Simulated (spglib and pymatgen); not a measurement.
ScSiPt structure problem

```yaml
crystal:
  lattice:
    - [6.60801, 0.00000, 0.00000]
    - [0.00000, 4.14813, 0.00000]
    - [0.00000, 0.00000, 7.26776]
  atoms:
    - { symbol: Sc, position: [0.50194, 0.75000, 0.79822] }
    - { symbol: Sc, position: [0.49806, 0.25000, 0.20178] }
    - { symbol: Sc, position: [0.99806, 0.25000, 0.29822] }
    - { symbol: Sc, position: [0.00194, 0.75000, 0.70178] }
    - { symbol: Si, position: [0.80749, 0.25000, 0.90748] }
    - { symbol: Si, position: [0.19251, 0.75000, 0.09252] }
    - { symbol: Si, position: [0.69251, 0.75000, 0.40748] }
    - { symbol: Si, position: [0.30749, 0.25000, 0.59252] }
    - { symbol: Pt, position: [0.69961, 0.25000, 0.58350] }
    - { symbol: Pt, position: [0.30039, 0.75000, 0.41650] }
    - { symbol: Pt, position: [0.80039, 0.75000, 0.08350] }
    - { symbol: Pt, position: [0.19961, 0.25000, 0.91650] }
```

Give the reciprocal lattice vectors (with 2π) and the volume of the Brillouin zone.

rows in 1/Å:
```
0.9508  0.0000  0.0000
0.0000  1.5147  0.0000
0.0000  0.0000  0.8645
```

Zone volume 1.245 Å⁻³.

Reduce the Γ-centred 8×12×6 Monkhorst–Pack mesh by symmetry and time reversal: how many points are left?

140 of 576.

The structure is the DFT-relaxed one (GGA, GGA+U or r2SCAN) of Materials Project entry mp-9225. Analysis: spglib and pymatgen, 0.01 Å.
